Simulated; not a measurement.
C$_{3}$H$_{6}$Cl, charge -1, singlet, at the geometry of the source list (a gas-phase anion, which may not be bound at this level); CASSCF(4,4)/6-31G.

Here is a job for the program.
Input for the program:
```yaml
crystal:
  periodic: [false, false, false]
  atoms:
    - {symbol: C, position_ang: [-0.18438500, -0.69626300, 0.08792000]}
    - {symbol: C, position_ang: [1.28857300, -0.29908700, 0.08792000]}
    - {symbol: C, position_ang: [-1.07701400, 0.52900200, 0.08792000]}
    - {symbol: H, position_ang: [-0.41328300, -1.30603600, -0.79128100]}
    - {symbol: H, position_ang: [1.92846200, -1.18484300, 0.08792000]}
    - {symbol: Cl, position_ang: [-2.80982400, 0.08582400, 0.08792000]}
    - {symbol: H, position_ang: [1.53786800, 0.29378500, -0.79681000]}
    - {symbol: H, position_ang: [1.53786800, 0.29378500, 0.97265000]}
    - {symbol: H, position_ang: [-0.90413300, 1.14191700, 0.97438000]}
    - {symbol: H, position_ang: [-0.90413300, 1.14191700, -0.79854000]}
basis:
  gaussian:
    orbitals: 6-31G
hamiltonian:
  xc: hf
total_charge: -1
magnetization: {spin_polarized: false}
correlation: {active_space: {window: {electrons: 4, orbitals: 4}}}
```

It wrote (shortened):

```
Functional definition: HF
714 factors; integrals over basis functions are off by at most 2.0e-4 eV
mean field evaluation 1: about -15682.5462 eV, gradient 2.4e1 eV
mean field evaluation 2: about -15682.5455 eV, gradient 2.4e1 eV
mean field evaluation 4: about -15684.4657 eV, gradient 2.4e0 eV
mean field evaluation 8: about -15684.4911 eV, gradient 4.9e-2 eV
mean field -15684.49109075 eV, -576.3944162552 hartree, gradient 3.0e-6 eV, S^2 0.000000; 0 other end points of the search recorded, 0 dependent functions left out
reference -15684.49109075 eV, -576.3944162552 hartree; 21, 21 occupied and 31, 31 virtual orbitals, 714 factors
state -15685.38077696 eV, -576.4271116204 hartree
Total energy: -15685.38077696 eV, -576.4271116204 hartree
```
